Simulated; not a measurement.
# 1T-SnTe2 monolayer in a perpendicular field

What dipole does a perpendicular field induce in the 1T-SnTe2 monolayer? A positive field points along +c.

Calculated with an electronic-structure code; plane-wave DFT, PBE-D3(BJ), built-in PAW.

## Step 1: The starting structure

The cell holds 3 atoms: 2 Te and 1 Sn. Cell: a = 3.785 Å, b = 3.785 Å, c = 37.002 Å, α = 90.0°, β = 90.0°, γ = 120.0°. Vacuum lies along c.

## Step 2: Relaxation

The starting cell is a guess, so the in-plane lattice and the atoms are relaxed first, with the slab cut off from its images along the normal.

File input.yaml:

```yaml
crystal:
  lattice:
    - [3.784553, 0.0, 0.0]
    - [-1.8922765, 3.27751904, 0.0]
    - [0.0, 0.0, 37.0023461016]
  atoms:
    - { symbol: Te, position: [0.6666666667, 0.3333333333, 0.4594303278] }
    - { symbol: Sn, position: [0.0, 0.0, 0.5] }
    - { symbol: Te, position: [0.3333333333, 0.6666666667, 0.5405696722] }
  periodic: [true, true, false]
kpoints:
  mp_grid: { grid: [12, 12, 1] }
hamiltonian:
  xc: pbe
  dispersion: d3bj
scf:
  occupations: { method: fermi_dirac, width: 0.05 }
  convergence: { dr2_threshold: 1.0e-09 }
relax:
  f_tol: 0.004
  max_steps: 90
  cell: {}
output:
  write_potential: true
  write_density: true
  volumetric_format: npy
```

Started as:

```bash
$ dft run input.yaml --threads 2 --pin off --max-ram 3072MiB --backend cpu --events-out ev --progress --plain --runs-dir out
```

Numbers of over 12 decimals in the logs are rounded to 6 here.

Output:

```text
Warning: relax.cell: scf.convergence.dr2_threshold = 1e-9 eV is looser than the 1.77450738217e-10 eV advised for a relaxation that steers and ends on the stress (1e-10 eV for each atom of the cell: 3, times the square of relax.cell.stress_2d_tol = 0.05 N/m over 13.0 Å (the atoms' height at the walk's start and 5 Å past either face), 3.845e-2 GPa, over a crystal's default 0.05). What an SCF threshold leaves in a stress goes as its square root, and in the free energy as the threshold itself, and one threshold admits the most on a small cell: [figures from the program's tests cut] Set scf.convergence.dr2_threshold to 1.77450738217e-10 eV or tighter. [rest of the remark cut]
Engine: dft, aarch64-unknown-linux-gnu
Pseudopotentials: kind: paw
Pseudopotential: Te, paw, valence charge 16, recommended cutoff 420 eV (normal), Te.paw
Pseudopotential: Sn, paw, valence charge 14, recommended cutoff 420 eV (normal), Sn.paw
Functional definition: PBE
  parameter kappa = 0.804
  parameter beta = 0.066725
  exchange = pbe_x(kappa = kappa, mu = beta*pi^2/3)
  correlation = pbe_c(beta = beta)
Crystal: 3 atoms, lattice volume = 458.975 Å³
Basis set: ecut = 420 eV, 8979 PW (Γ), exchange–correlation on 54×54×500 points (8 copies of the dense FFT grid, shifted against one another)
Bands: 28, of which v1, the nominal top of the filled ones, is band 23 counted from 1 (22 counted from 0)
Symmetry: 12 space group operations
Space group: P-3m1 (ITA 164), of the structure as read, at distance tolerance 7.7e-5 Å
k-points: 19 of 144
Non-local potential: Te, projectors of the file, l = 0: 2, l = 1: 2, l = 2: 2, l = 3: 2
Non-local potential: Sn, projectors of the file, l = 0: 2, l = 1: 2, l = 2: 2, l = 3: 2
PAW form: soft (Blöchl's): semilocal exchange-correlation on the pseudo side does not see the compensation charge
PAW one-centre angular grid: Te, 590 points (default); XC on 64 Gauss nodes
PAW one-centre angular grid: Sn, 590 points (default); XC on 64 Gauss nodes
Initial density: superposition of atomic densities (neutral atoms: chi_scale 0, normalization atom), corrected by the library's trained network
Initial wavefunctions: pseudopotential atomic-orbital guess
Functional: x = pbe(κ = 0.804, μ = 0.219515), c = pbe(β = 0.066725)
SCF iter   1: F=—  HF=-19983.164117 eV  |F-HF|=—  |Δ(HF+E_count)|=         —  Δρ=9.39e-4  dr2=1.98e-2  ethr=1.77e-3  ⟨swp⟩=17.9  Hψ=4426  notcnv=0
preconditioner: auto → LDOS  [metal: Δε(μ)=0.058 eV  Ē_g=9.665 eV  σ=0.050 eV  W_gap=0.27  n_scr=20 (ndim 8)  ℏωp=6.9 eV  f_vac=0.803  D(μ)=1.32/eV (n_scr^D=8)  β→1.0]
SCF iter   2: F=—  HF=-19983.167141 eV  |F-HF|=—  |Δ(HF+E_count)|=   3.02e-3  Δρ=1.18e-3  dr2=2.12e-2  ethr=4.30e-5  ⟨swp⟩=4.1  Hψ=1587  notcnv=0  defer=10
SCF iter   3: F=—  HF=-19983.162623 eV  |F-HF|=—  |Δ(HF+E_count)|=   4.52e-3  Δρ=3.18e-4  dr2=5.13e-4  ethr=4.30e-5  ⟨swp⟩=3.3  Hψ=1178  notcnv=0  defer=10
SCF iter   4: F=—  HF=-19983.162404 eV  |F-HF|=—  |Δ(HF+E_count)|=   2.19e-4  Δρ=5.55e-5  dr2=1.58e-5  ethr=1.12e-6  ⟨swp⟩=3.5  Hψ=1160  notcnv=0  defer=10
SCF iter   5: F=—  HF=-19983.162388 eV  |F-HF|=—  |Δ(HF+E_count)|=   1.63e-5  Δρ=1.25e-5  dr2=6.20e-7  ethr=3.44e-8  ⟨swp⟩=3.4  Hψ=1247  notcnv=0  defer=10
SCF iter   6: F=—  HF=-19983.162376 eV  |F-HF|=—  |Δ(HF+E_count)|=   1.16e-5  Δρ=3.95e-6  dr2=9.11e-8  ethr=1.35e-9  ⟨swp⟩=3.2  Hψ=1224  notcnv=0  defer=10
SCF iter   7: F=—  HF=-19983.162376 eV  |F-HF|=—  |Δ(HF+E_count)|=   3.61e-8  Δρ=9.96e-7  dr2=6.22e-9  ethr=1.98e-10  ⟨swp⟩=3.2  Hψ=1051  notcnv=0  defer=10
SCF iter   8: F=-19983.162376 eV  HF=-19983.162376 eV  |F-HF|=9.68e-10  |Δ(HF+E_count)|=   8.65e-9  Δρ=2.16e-7  dr2=1.45e-10  ethr=2.17e-12  ⟨swp⟩=13.2  Hψ=4190  notcnv=0
SCF 1 converged in 8 iterations: F = -19983.162376 eV  dr2 = 1.45e-10
  greatest PAW one-centre occupation: 0.998 electrons in one spin orbital (limit 2), on the Te atom at site 2 (counted from 0), in its partial waves of l = 2
relax step   1: F+E_penalty+E_count = -19983.16237628 eV  Δ(F+E_penalty+E_count) = +0.000e0 eV  max|allowed force component| = 5.003e0 eV/Å  Δτ_max = 0.0000 Å  P = +17.588 N/m  Ω = 458.975 Å³  fix = [c, alpha, beta]  reactions: c +0.000 N/m  (8 SCF iters, accepted)
Crystal: 3 atoms, lattice volume = 467.111 Å³
Basis set: ecut = 420 eV, 9099 PW (Γ), exchange–correlation on 54×54×500 points (8 copies of the dense FFT grid, shifted against one another)
Initial density: handed on by an earlier stage of this run
Initial wavefunctions: those handed on with the density
iter 1 solved again at ethr=1.05e-4 eV; its pass at ethr=3.10e-3 eV (dr2=4.81e-2 eV) is discarded
SCF iter   1: F=—  HF=-19984.671751 eV  |F-HF|=—  |Δ(HF+E_count)|=         —  Δρ=3.42e-3  dr2=4.94e-2  ethr=1.05e-4  ⟨swp⟩=3.3  Hψ=4093  notcnv=0
preconditioner: auto → LDOS  [metal: Δε(μ)=0.185 eV  Ē_g=9.054 eV  σ=0.050 eV  W_gap=0.49  n_scr=20 (ndim 8)  ℏωp=6.9 eV  f_vac=0.791  D(μ)=0.98/eV (n_scr^D=6)  β→1.0]
SCF iter   2: F=—  HF=-19984.667227 eV  |F-HF|=—  |Δ(HF+E_count)|=   4.52e-3  Δρ=1.44e-3  dr2=1.79e-2  ethr=1.05e-4  ⟨swp⟩=3.7  Hψ=1322  notcnv=0
SCF iter   3: F=—  HF=-19984.663544 eV  |F-HF|=—  |Δ(HF+E_count)|=   3.68e-3  Δρ=6.00e-4  dr2=5.90e-3  ethr=3.89e-5  ⟨swp⟩=3.2  Hψ=1247  notcnv=0
SCF iter   4: F=—  HF=-19984.662311 eV  |F-HF|=—  |Δ(HF+E_count)|=   1.23e-3  Δρ=1.04e-4  dr2=8.71e-5  ethr=1.28e-5  ⟨swp⟩=3.9  Hψ=1184  notcnv=0
SCF iter   5: F=—  HF=-19984.662321 eV  |F-HF|=—  |Δ(HF+E_count)|=   9.22e-6  Δρ=2.64e-5  dr2=4.94e-6  ethr=1.89e-7  ⟨swp⟩=2.9  Hψ=1077  notcnv=0
SCF iter   6: F=—  HF=-19984.662321 eV  |F-HF|=—  |Δ(HF+E_count)|=   2.20e-7  Δρ=6.59e-6  dr2=2.35e-7  ethr=1.07e-8  ⟨swp⟩=3.0  Hψ=1119  notcnv=0
SCF iter   7: F=—  HF=-19984.662308 eV  |F-HF|=—  |Δ(HF+E_count)|=   1.27e-5  Δρ=1.23e-6  dr2=5.50e-9  ethr=5.11e-10  ⟨swp⟩=3.8  Hψ=1354  notcnv=0
SCF iter   8: F=-19984.662308 eV  HF=-19984.662308 eV  |F-HF|=3.83e-9  |Δ(HF+E_count)|=   2.08e-8  Δρ=2.29e-7  dr2=1.51e-10  ethr=2.17e-12  ⟨swp⟩=12.6  Hψ=4180  notcnv=0
SCF 2 converged in 8 iterations: F = -19984.662308 eV  dr2 = 1.51e-10
relax step   2: F+E_penalty+E_count = -19984.66230811 eV  Δ(F+E_penalty+E_count) = -1.500e0 eV  max|allowed force component| = 1.846e0 eV/Å  Δτ_max = 0.1983 Å  P = +8.760 N/m  Ω = 467.111 Å³  energy of the carried Pulay correction = -5.156e-4 eV  fix = [c, alpha, beta]  reactions: c +0.000 N/m  (8 SCF iters, accepted)
Crystal: 3 atoms, lattice volume = 503.820 Å³
Basis set: ecut = 420 eV, 9939 PW (Γ), exchange–correlation on 54×54×500 points (8 copies of the dense FFT grid, shifted against one another)
iter 1 solved again at ethr=3.23e-5 eV; its pass at ethr=3.10e-3 eV (dr2=1.49e-2 eV) is discarded
SCF iter   1: F=—  HF=-19985.132433 eV  |F-HF|=—  |Δ(HF+E_count)|=         —  Δρ=1.21e-3  dr2=1.41e-2  ethr=3.23e-5  ⟨swp⟩=3.1  Hψ=4335  notcnv=0
preconditioner: auto → LDOS  [metal: Δε(μ)=0.142 eV  Ē_g=8.579 eV  σ=0.050 eV  W_gap=0.47  n_scr=26 (ndim 8)  ℏωp=6.6 eV  f_vac=0.790  D(μ)=1.19/eV (n_scr^D=6)  β→1.0]
SCF iter   2: F=—  HF=-19985.133702 eV  |F-HF|=—  |Δ(HF+E_count)|=   1.27e-3  Δρ=7.10e-4  dr2=1.19e-2  ethr=3.06e-5  ⟨swp⟩=3.3  Hψ=1087  notcnv=0  defer=1
SCF iter   3: F=—  HF=-19985.131552 eV  |F-HF|=—  |Δ(HF+E_count)|=   2.15e-3  Δρ=2.60e-4  dr2=9.03e-4  ethr=2.58e-5  ⟨swp⟩=3.0  Hψ=1125  notcnv=0  defer=1
SCF iter   4: F=—  HF=-19985.131375 eV  |F-HF|=—  |Δ(HF+E_count)|=   1.77e-4  Δρ=4.19e-5  dr2=1.23e-5  ethr=1.96e-6  ⟨swp⟩=3.1  Hψ=1055  notcnv=0  defer=1
SCF iter   5: F=—  HF=-19985.131374 eV  |F-HF|=—  |Δ(HF+E_count)|=   8.42e-7  Δρ=8.82e-6  dr2=3.43e-7  ethr=2.67e-8  ⟨swp⟩=3.4  Hψ=1078  notcnv=0  defer=1
SCF iter   6: F=—  HF=-19985.131361 eV  |F-HF|=—  |Δ(HF+E_count)|=   1.29e-5  Δρ=2.54e-6  dr2=2.36e-8  ethr=7.46e-10  ⟨swp⟩=3.3  Hψ=1132  notcnv=0  defer=1
SCF iter   7: F=—  HF=-19985.131361 eV  |F-HF|=—  |Δ(HF+E_count)|=   1.22e-7  Δρ=5.56e-7  dr2=1.28e-9  ethr=5.13e-11  ⟨swp⟩=3.5  Hψ=1239  notcnv=0  defer=1
SCF iter   8: F=-19985.131361 eV  HF=-19985.131361 eV  |F-HF|=1.79e-9  |Δ(HF+E_count)|=   9.35e-9  Δρ=1.57e-7  dr2=6.96e-11  ethr=2.17e-12  ⟨swp⟩=11.6  Hψ=3650  notcnv=0
SCF 3 converged in 8 iterations: F = -19985.131361 eV  dr2 = 6.96e-11
relax step   3: F+E_penalty+E_count = -19985.13136125 eV  Δ(F+E_penalty+E_count) = -4.691e-1 eV  max|allowed force component| = 6.456e-1 eV/Å  Δτ_max = 0.0516 Å  P = +2.885 N/m  Ω = 503.820 Å³  energy of the carried Pulay correction = -2.734e-3 eV  fix = [c, alpha, beta]  reactions: c +0.000 N/m  (8 SCF iters, accepted)
[...]
relax step   4: F+E_penalty+E_count = -19985.21014195 eV  Δ(F+E_penalty+E_count) = -7.878e-2 eV  max|allowed force component| = 1.593e-1 eV/Å  Δτ_max = 0.0295 Å  P = +0.707 N/m  Ω = 522.980 Å³  energy of the carried Pulay correction = -3.826e-3 eV  fix = [c, alpha, beta]  reactions: c +0.000 N/m  (7 SCF iters, accepted)
[...]
relax step   5: F+E_penalty+E_count = -19985.21577850 eV  Δ(F+E_penalty+E_count) = -5.637e-3 eV  max|allowed force component| = 2.008e-2 eV/Å  Δτ_max = 0.0095 Å  P = +0.087 N/m  Ω = 529.488 Å³  energy of the carried Pulay correction = -4.188e-3 eV  fix = [c, alpha, beta]  reactions: c +0.000 N/m  (6 SCF iters, accepted)
[...]
relax step   6: F+E_penalty+E_count = -19985.21583246 eV  Δ(F+E_penalty+E_count) = -5.396e-5 eV  max|allowed force component| = 8.833e-4 eV/Å  Δτ_max = 0.0018 Å  P = +0.008 N/m  Ω = 530.280 Å³  energy of the carried Pulay correction = -4.231e-3 eV  fix = [c, alpha, beta]  reactions: c +0.000 N/m  (6 SCF iters, accepted)
Basis set: ecut = 420 eV, 10359 PW (Γ), exchange–correlation on 60×60×500 points (8 copies of the dense FFT grid, shifted against one another)
Initial wavefunctions: pseudopotential atomic-orbital guess (no wavefunctions were taken with the density)
iter 1 solved again at ethr=3.59e-6 eV; its pass at ethr=3.10e-3 eV (dr2=1.65e-3 eV) is discarded
SCF iter   1: F=—  HF=-19985.213710 eV  |F-HF|=—  |Δ(HF+E_count)|=         —  Δρ=1.62e-4  dr2=4.80e-6  ethr=3.59e-6  ⟨swp⟩=4.0  Hψ=5351  notcnv=0
eigensolver tolerance schedule: the retry pair's looser diagonalisation over-reported the residual by 342.89 of it (diagonalisation noise at 0.66 of the residual, at the tolerance the schedule requests for it); recorded, not acted on — ethr = c·dr2/N_el stays at c = 1.0e-1
preconditioner: auto → LDOS  [metal: Δε(μ)=0.124 eV  Ē_g=8.280 eV  σ=0.050 eV  W_gap=0.44  n_scr=38 (ndim 8)  ℏωp=6.5 eV  f_vac=0.788  D(μ)=1.36/eV (n_scr^D=8)  β→1.0]
SCF iter   2: F=—  HF=-19985.218746 eV  |F-HF|=—  |Δ(HF+E_count)|=   5.04e-3  Δρ=1.68e-5  dr2=1.44e-6  ethr=1.04e-8  ⟨swp⟩=4.1  Hψ=1415  notcnv=0
SCF iter   3: F=—  HF=-19985.218720 eV  |F-HF|=—  |Δ(HF+E_count)|=   2.64e-5  Δρ=5.60e-6  dr2=1.55e-7  ethr=3.14e-9  ⟨swp⟩=2.4  Hψ=990  notcnv=0
SCF iter   4: F=—  HF=-19985.218730 eV  |F-HF|=—  |Δ(HF+E_count)|=   1.03e-5  Δρ=9.89e-7  dr2=5.55e-9  ethr=3.38e-10  ⟨swp⟩=3.3  Hψ=1083  notcnv=0
SCF iter   5: F=—  HF=-19985.218731 eV  |F-HF|=—  |Δ(HF+E_count)|=   8.25e-7  Δρ=4.30e-7  dr2=2.46e-9  ethr=2.17e-12  ⟨swp⟩=18.4  Hψ=4640  notcnv=0
SCF iter   6: F=-19985.218731 eV  HF=-19985.218731 eV  |F-HF|=8.04e-9  |Δ(HF+E_count)|=   3.42e-8  Δρ=1.53e-7  dr2=2.70e-10  ethr=2.17e-12  ⟨swp⟩=8.4  Hψ=3281  notcnv=0
SCF 7 converged in 6 iterations: F = -19985.218731 eV  dr2 = 2.70e-10
relax step   7: F+E_penalty+E_count = -19985.21873120 eV  Δ(F+E_penalty+E_count) = -2.899e-3 eV  max|allowed force component| = 1.803e-3 eV/Å  Δτ_max = 0.0000 Å  P = +0.001 N/m  Ω = 530.280 Å³  fix = [c, alpha, beta]  reactions: c +0.000 N/m  stress off target by 1.39e-3 N/m on what of the cell is left free  SCF on the basis re-selected at this cell (its energy is not comparable with the rows above)  (6 SCF iters)
basis re-selected at this cell: Δ(F+E_penalty+E_count) = -2.899e-3 eV, ΔP = -0.006 N/m vs the last step (what re-selecting the basis moved, of the pressure what is left beyond the Pulay correction that the steps carried, after the strain that the cell walked since its last selection, with what the two solves' SCF thresholds leave and, on support functions, any second-order correction that the steps lacked; it is no measure of the basis error at this ecutwfc). The dense FFT grid was sized anew with the basis: this SCF ran on 30×30×250 points, the steps before it on 27×27×250, so part of this shift can come from that change (see relax.cell in the input reference). [rest of the remark cut]
SCF converged after 6 iterations
Free energy (F): -19985.218731 eV
Harris-Foulkes:  -19985.218731 eV  (|F-HF|=8.04e-9)
Internal energy: -19985.207473 eV  (E = F + TS)
E sigma→0 (E₀):  -19985.213102 eV
Entropy (-TS):   -0.011258 eV (-3.753 meV/atom)
Fermi energy:    -5.018451 eV
--- Per-component energies (eV) ---
  E_band       = -1249.789887
  E_kinetic    = 547.348666
  E_local      = -102783.265665  (includes V_loc(G=0)·N_el)
  E_nonlocal   = -651.856979
  E_hartree    = 51530.165484
  E_xc         = -629.467641
  E_vxc        = -302.293329  (∫ρ·V_xc dr)
  E_paw        = -13464.094769  (= ΣΔE_a)
  E_vpaw       = -1120.054749  (= ΣTr[D̂ρ^β])
  E_aug_tail   = -0.000378  (compensation charges beyond the density's cutoff)
  E_ewald      = 45466.840278
  E_disp       = -0.876470  (pairwise vdW)
  E_smearing   = -0.011258  (= −TS)
  E_closure    = -0.000000  (closes the sum)
  Σ components = -19985.218731   (vs F -19985.218731, Δ=0.00e0)
--- Forces (eV/Å), atoms counted from 1 ---
  atom   1  Te     0.00000000     0.00000000     0.00180253
  atom   2  Sn     0.00000000     0.00000000     0.00000000
  atom   3  Te     0.00000000    -0.00000000    -0.00180253
  max |Σ_I F_I| component: 2.89e-19 eV/Å
--- 2D stress c σ (N/m, compression-positive) ---
        0.001394      -0.000000       0.000000
       -0.000000       0.001394       0.000000
        0.000000       0.000000       0.000000
  P = ½ c Tr σ = 0.0014 N/m
--- Band table (eV; the first three rows and the last of 19) ---
  k-point 0: bands = [... 19 lower, -5.4877, -5.4877, -5.0126, -5.0126, -4.0446, -2.3040, -1.7075, -1.7075, ... 1 higher]
  k-point 1: bands = [... 19 lower, -6.2011, -5.7279, -5.4434, -4.9644, -3.6452, -2.0339, -1.6349, -1.5567, ... 1 higher]
  k-point 2: bands = [... 19 lower, -6.6625, -6.1947, -6.1668, -5.0070, -3.6185, -1.9851, -1.2131, -0.8796, ... 1 higher]
  k-point 18: bands = [... 19 lower, -8.7142, -8.5463, -6.2501, -6.2501, -4.4578, -1.1496, -1.1496, -0.2323, ... 1 higher]
  the weakly bound empty levels are not read free of the cell's end (no_gap_told)
--- Relaxed structure (6 steps of the walk, 6 accepted, 1 SCFs on fresh bases) ---
  F+E_penalty+E_count = -19985.21873120 eV   max|allowed force component| = 1.803e-3 eV/Å   (the final SCF, on the basis selected at the relaxed cell)
  cell:  # Å, volume = 530.2802 Å³
    - [4.067924, 0, 0]
    - [-2.033962, 3.522925, 0]
    - [0, 0, 37.0023461016]
  atoms:
    - { symbol: Te, position: [0.666667, 0.333333, 0.451574] }
    - { symbol: Sn, position: [0, 0, 0.5] }
    - { symbol: Te, position: [0.333333, 0.666667, 0.548426] }
```

It took 1.8 min on 2 threads of Arm Neoverse N1, shared host; peak memory 0.8 GiB; 3.5 min of CPU time.

The steps of the relaxation:

```tsv
step	energy less that of the first step (eV)	largest force component (eV/Å)	volume (Å³)
1	0.0000	5.0033	458.98
2	-1.4999	1.8461	467.11
3	-1.9690	0.6456	503.82
4	-2.0478	0.1593	522.98
5	-2.0534	0.0201	529.49
6	-2.0535	0.0009	530.28
7*	-2.0564	0.0018	530.28
```

Relaxation steps marked * repeat the geometry before them on a plane-wave basis chosen anew for their cell, so energy and pressure can jump there.

Forces are held to the 12 operations that the run works with; a distortion that breaks them can't arise in this run.

```tsv
cell as run	before	after	change
a (Å)	3.785	4.068	+7.5 %
b (Å)	3.785	4.068	+7.5 %
```

The atoms that moved most (Å, along periodic axes as changes of fractional coordinates times the final cell, across vacuum about the mean position):

```tsv
atom	dx	dy	dz	length
Te1	0.000	0.000	-0.291	0.291
Te3	0.000	0.000	0.291	0.291
```

The relaxed structure:

```xyz
3
Lattice="4.0679 0.0000 0.0000 -2.0340 3.5229 0.0000 0.0000 0.0000 37.0023" Properties=species:S:1:pos:R:3
Te    2.0340    1.1743   16.7093
Sn    0.0000    0.0000   18.5012
Te    0.0000    2.3486   20.2931
```

Numbers from this step:

```yaml
energy_at_zero_smearing: -19985.2131 eV
```

The lattice constant a goes from 3.785 to 4.068 Å.

(Part 1 of 2 ends here.)

[Logs are printed without paths, hosts, clocks, repeated set-up lines and the standing remarks that a program may print on its own settings, such as how far it seeks lower states.]

[Hosts, paths, dates, database ids (printed as entryN), source tags and the programs' standing remarks are cut or masked in the printed files.]

[Maps of the electrostatic potential energy from the program leave out the sawtooth potential of an applied field or a dipole correction, so their vacuum need not be flat; planar profiles and work functions include it.]
